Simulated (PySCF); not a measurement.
Vertical excitations of a molecule C2H6GeO2 from TDA-PBE/def2-SVPD (PySCF), as energy in eV (oscillator strength): 4.73 (0.041), 5.10 (0.001), 5.25 (0.005), 6.06 (0.017), 6.50 (0.027), 6.63 (0.022), 6.68 (0.144), 6.88 (0.060), 6.92 (0.020), 7.13 (0.005). Lowest triplet (TDA): 4.18 eV. Geometry: r2SCAN-D4/def2-SVP. One conformer was computed; it need not be the lowest.

Task: Pick the molecule that these values belong to.
A. C=[CH][GeH]([OH])[OH]
B. [CH3][GeH2][C](=O)O
C. C=C[O][GeH2][OH]
D. O=CC[O][GeH3]

Result: C, C=C[O][GeH2][OH]
